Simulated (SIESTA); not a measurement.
SIESTA 5.4.2, DFT, PBE, numerical atomic orbitals DZP, PseudoDojo PBE standard norm-conserving (rewritten from UPF to PSML): ReNCl4 (from the phase in space group 79, mp-568100) (NCl4Re), 6 atoms, spin-polarised from a ferromagnetic start (2 μB on Re), ending non-magnetic. Basis and mesh were picked for this test and aren't claimed converged.

```
Quantity                                                   Value
------------------------  --------------------------------------
cell                      6.55, 6.55, 6.55 Å; 95.6, 95.6, 143.5°
task                                                         scf
k mesh                                                     4×4×4
PAO.BasisSize                                                DZP
PAO.EnergyShift                                          0.01 Ry
MeshCutoff                                                300 Ry
ElectronicTemperature                                      300 K
MaxSCFIterations                                             200
SCF.DM.Tolerance                                          0.0001
Spin                                                   polarized
Diag.ParallelOverK                                          true
SolutionMethod                                  diagon (default)
Diag.Algorithm                      Divide-and-Conquer (default)
SCF.H.Tolerance                               0.001 eV (default)
k-points (for each spin)                                      44
basis orbitals                                                84
electrons                                                     48
real-space mesh                                        72×72×120
```

Settings of this run: SCF.Mixer.Method = Pulay, SCF.Mixer.Weight = 0.01, SCF.Mixer.History = 6, SCF.Mix = Hamiltonian, SCF.Mixer.Variant = stable, SCF.Mix.Spin = all, SCF.Mixer.Restart = 0; 2 ranks.

```tsv
iteration	FreeEng (eV)	dDmax	dHmax (eV)
1	-4391.583122	0.733653	34.438478
2	-4393.899424	0.007079	33.321112
3	-4416.572710	0.406026	13.943158
4	-4401.583784	0.375757	29.202381
5	-4424.813076	0.167031	8.024239
6	-4426.315987	0.062004	4.511176
7	-4426.214718	0.010110	4.523023
8	-4420.244799	0.151770	13.504465
9	-4425.896894	0.082001	5.732188
10	-4426.346139	0.017263	4.373150
11	-4426.904747	0.034747	0.693315
12	-4426.907868	0.001234	0.655337
13	-4426.880486	0.020556	1.178359
14	-4426.924130	0.010221	0.143129
…	…	…	…
21	-4426.925135	0.000153	0.031858
22	-4426.925307	0.000687	0.031527
23	-4426.925733	0.002960	0.017663
24	-4426.925736	0.000033	0.017249
25	-4426.925789	0.001029	0.011383
26	-4426.925789	0.000011	0.012061
27	-4426.925789	0.000034	0.013115
28	-4426.925789	0.000012	0.012748
…	…	…	…
33	-4426.925812	0.000484	0.006600
34	-4426.925812	0.000028	0.006423
35	-4426.925818	0.000229	0.003568
36	-4426.925818	0.000038	0.003549
37	-4426.925818	0.000035	0.003592
38	-4426.925822	0.000438	0.002058
39	-4426.925822	0.000017	0.002032
40	-4426.925823	0.000046	0.000459
```

It converged after 40 SCF iterations.

Q: Which change of one setting makes this cycle converge in far fewer steps?

A: This is not unique; one that fits is SCF.Mixer.Weight = 0.8 (14 SCF iterations) or SCF.Mixer.Weight = 0.25 (16 SCF iterations), all else kept. The first change moves the result by: energy equal as printed, forces (largest component) 0.19 meV/Å, pressure under 0.001 GPa, site moments under 0.001 μB. Counts are of single runs.
